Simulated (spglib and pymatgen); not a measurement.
```yaml
crystal:
  lattice:
    - [5.61622, 0.00000, 0.00000]
    - [0.00000, 5.61622, 0.00000]
    - [0.00000, 0.00000, 7.80146]
  atoms:
    - { symbol: Ba, position: [0.00000, 0.00000, 0.00000] }
    - { symbol: Ba, position: [0.50000, 0.50000, 0.00000] }
    - { symbol: Y, position: [0.00000, 0.00000, 0.50000] }
    - { symbol: Y, position: [0.50000, 0.50000, 0.50000] }
    - { symbol: Mn, position: [0.50000, 0.00000, 0.27700] }
    - { symbol: Mn, position: [0.00000, 0.50000, 0.72300] }
    - { symbol: Mn, position: [0.00000, 0.50000, 0.25343] }
    - { symbol: Mn, position: [0.50000, 0.00000, 0.74657] }
    - { symbol: O, position: [0.00000, 0.50000, 0.99206] }
    - { symbol: O, position: [0.50000, 0.00000, 0.00794] }
    - { symbol: O, position: [0.24064, 0.74064, 0.68069] }
    - { symbol: O, position: [0.75936, 0.74064, 0.68069] }
    - { symbol: O, position: [0.75936, 0.25936, 0.68069] }
    - { symbol: O, position: [0.24064, 0.25936, 0.68069] }
    - { symbol: O, position: [0.74064, 0.75936, 0.31931] }
    - { symbol: O, position: [0.25936, 0.75936, 0.31931] }
    - { symbol: O, position: [0.25936, 0.24064, 0.31931] }
    - { symbol: O, position: [0.74064, 0.24064, 0.31931] }
```

Problem. Compute the reciprocal basis b1, b2, b3 (a_i·b_j = 2π δ_ij).

Solution. rows in 1/Å:
```
1.1188  0.0000  0.0000
0.0000  1.1188  0.0000
0.0000  0.0000  0.8054
```

Zone volume 1.008 Å⁻³.

Problem. Reduce the Γ-centred 8×8×6 Monkhorst–Pack mesh by symmetry and time reversal: how many points are left?

Solution. 60 of 384.

The structure is the DFT-relaxed one (GGA, GGA+U or r2SCAN) of Materials Project entry mp-1182186. (spglib and pymatgen; tolerance 0.01 Å.)
